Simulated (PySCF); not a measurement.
C2H4F, multiplicity 2. Atoms are numbered in the order given.

```xyz
7

C      1.2239     0.0907     0.2279
C     -0.2299     0.3084     0.3656
F     -0.9306    -0.4109    -0.6195
H      1.6007    -0.9054     0.0322
H      1.9254     0.8973     0.3970
H     -0.4985     1.3627     0.2554
H     -0.6157    -0.0513     1.3301
```
Charge 0, spin multiplicity 2.

The structure is a stationary point at TPSSh-D3(BJ)/def2-TZVP. The isomer is the one that the SMILES or the coordinates give; other isomers of the formula were not compared.

All values below come from PBE/def2-TZVPD (PySCF).

Isolated molecule, no solvent.

Computed frontier levels, dipole moment and polarisability:
```json
{
  "α spin, highest occupied and lowest empty level": "-5.37 and -0.14 eV",
  "β spin, highest occupied and lowest empty level": "-8.00 and -3.20 eV",
  "dipole_moment": "1.86 D",
  "quadrupole, principal values (traceless, Buckingham form, about the centre of nuclear charge)": "-2.64, 0.43, 2.21 D·Å",
  "mean_static_polarisability": "30.2 bohr³ (4.48 Å³)",
  "polarisability_principal_values": "27.0, 29.3, 34.3 bohr³",
  "⟨S²⟩": "0.754 (pure state 0.75)"
}
```
